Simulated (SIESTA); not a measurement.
A self-consistent single point of KI (I4mm, 2 atoms in the cell) with SIESTA.

Method: LDA PW92, numerical atomic orbitals DZP, PseudoDojo LDA standard norm-conserving potentials (rewritten from UPF to PSML) in SIESTA 5.4.2.

The change in words: 1 x 1 x 1 supercell, one I atom moved by 0.02 angstrom along z. Reference geometry:
```yaml
crystal:
  lattice:
    - [0.00000, 3.51733, 3.51733]
    - [3.51733, 0.00000, 3.51733]
    - [3.51733, 3.51733, 0.00000]
  atoms:
    - { symbol: K, position: [0.00000, 0.00000, 0.00000] }
    - { symbol: I, position: [0.50000, 0.50000, 0.50000] }
```

Reference input (self-consistent single point, DFT, LDA PW92, numerical atomic orbitals DZP, PseudoDojo LDA standard norm-conserving potentials (rewritten from UPF to PSML)): XC.functional = LDA; XC.authors = PW92; potentials = PseudoDojo LDA standard; PAO.BasisSize = DZP; PAO.EnergyShift = 0.01 Ry; MeshCutoff = 300 Ry; kgrid.MonkhorstPack = 6 6 6; OccupationFunction = FD; ElectronicTemperature = 50 meV; MaxSCFIterations = 150; SCF.Mixer.Method = Broyden; SCF.Mixer.Weight = 0.25. This run's input differs from it in these lines:

```diff
@@ -19,3 +19,3 @@
      0.000000000    0.000000000    0.000000000  1
-     0.500000000    0.500000000    0.500000000  2
+     0.502843000    0.502843000    0.497157000  2
 %endblock AtomicCoordinatesAndAtomicSpecies
```

The program printed (abridged):

```
        iscf     Eharris(eV)        E_KS(eV)     FreeEng(eV)     dDmax    Ef(eV) dHmax(eV)
   scf:    1    -1172.518729    -1170.071280    -1170.071280  0.483941 -4.395172  2.361288
   scf:    2    -1170.157519    -1170.115751    -1170.115751  0.036108 -4.848719  1.548944
   scf:    3    -1170.171151    -1170.147091    -1170.147091  0.062827 -4.054483  0.092148
   scf:    4    -1170.147665    -1170.147409    -1170.147409  0.004363 -4.114092  0.024895
   scf:    5    -1170.147461    -1170.147440    -1170.147440  0.001687 -4.117258  0.004567
   scf:    6    -1170.147442    -1170.147441    -1170.147441  0.000208 -4.115541  0.003186
   scf:    7    -1170.147442    -1170.147441    -1170.147441  0.000146 -4.115516  0.002279
   scf:    8    -1170.147442    -1170.147441    -1170.147441  0.000109 -4.115569  0.001604
   scf:    9    -1170.147442    -1170.147441    -1170.147441  0.000079 -4.115605  0.001115
   scf:   10    -1170.147442    -1170.147441    -1170.147441  0.000053 -4.115731  0.000793
SCF Convergence by DM+H criterion
max |DM_out - DM_in|         :     0.0000528445
max |H_out - H_in|      (eV) :     0.0007926226
SCF cycle converged after 10 iterations

Using DM_out to compute the final energy and forces

siesta: E_KS(eV) =            -1170.1474

siesta: E_KS - E_eggbox =     -1170.1474

siesta: Atomic forces (eV/Ang):
     1    0.000000    0.000000    0.025285
     2    0.000000   -0.000000   -0.024547
   Tot    0.000000    0.000000    0.000738
   Max    0.025285
   Res    0.014387    sqrt( Sum f_i^2 / 3N )
   Max    0.025285    constrained

Stress tensor Voigt[x,y,z,yz,xz,xy] (kbar):       11.64       11.64       11.50       -0.00       -0.00       -0.00
(Free)E + p*V (eV/cell)    -1170.7771
Target enthalpy (eV/cell)    -1170.1474

siesta: Program's energy decomposition (eV):
siesta: FreeEng =     -1170.147441

   [... lines left out ...]
siesta:     0.007265   -0.000000   -0.000000
siesta:    -0.000000    0.007265   -0.000000
siesta:    -0.000000   -0.000000    0.007175

siesta: Cell volume =         87.029701 Ang**3

siesta: Pressure (static):
siesta:                Solid            Molecule  Units
siesta:          -0.00007880         -0.00007513  Ry/Bohr**3
siesta:          -0.00723538         -0.00689780  eV/Ang**3
siesta:         -11.59235112        -11.05149871  kBar
```

The run converged in 10 iterations. Against the reference run the free energy hardly moves (within 1 meV/atom), the pressure stays at -1.16 GPa, the largest force goes from 0.000 to 0.025 eV/Å and the gap on the mesh stays at 3.643 eV.

The starting cell has typed, rounded lattice constants, without a prior relaxation at this level. Its lattice was rescaled by up to half a per cent. For this run, on top of that: 1 x 1 x 1 supercell, one I atom moved by 0.02 angstrom along z. Spin-orbit coupling is off. Values carry the incompleteness of an atom-centred basis. The basis of the alkali or alkaline-earth atoms may lack their empty d shell, which can raise the gap.
